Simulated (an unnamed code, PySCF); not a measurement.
Gas-phase reaction in SMILES: C1=CCC1 [cyclobutene] + 5 [H][H] (H2) → 4 C (CH4)
Geometries: B3LYP-D3(BJ)/def2-TZVP minima from the unnamed code, one conformer each, not searched for the lowest.

Quantity: energy of full hydrogenation (0 K, with B3LYP-D3(BJ) harmonic zero-point energies from PySCF), in kJ/mol. Valence correlation only, unless marked. No spin-orbit coupling. Non-relativistic. CBS(X,Y): correlation extrapolated as X^-3; Hartree-Fock from the larger set. [CCSD(T)-MP2]/basis is that difference in the basis named.

```tsv
level	program	energy of full hydrogenation (kJ/mol)
BLYP-D3(BJ)/def2-TZVPD	unnamed code + dftd3	-424.1
TPSSh-D4/def2-TZVPD	PySCF + dftd4	?
r2SCAN0/def2-TZVPD	unnamed code	-476.1
HSE06-D3(BJ)/def2-TZVPD	unnamed code + dftd3	-463.7
LC-wPBE-D4/def2-TZVPD	unnamed code + dftd4	?
B2GP-PLYP-D4/def2-TZVPD	unnamed code + dftd4	-451.7
RI-MP2/CBS(cc-pVTZ,cc-pVQZ)+[CCSD(T)-MP2]/cc-pVTZ	unnamed code	?
```

Fill in the missing entries.


- TPSSh-D4/def2-TZVPD, energy of full hydrogenation (kJ/mol): -426.6
- LC-wPBE-D4/def2-TZVPD, energy of full hydrogenation (kJ/mol): -465.9
- RI-MP2/CBS(cc-pVTZ,cc-pVQZ)+[CCSD(T)-MP2]/cc-pVTZ, energy of full hydrogenation (kJ/mol): -444.6
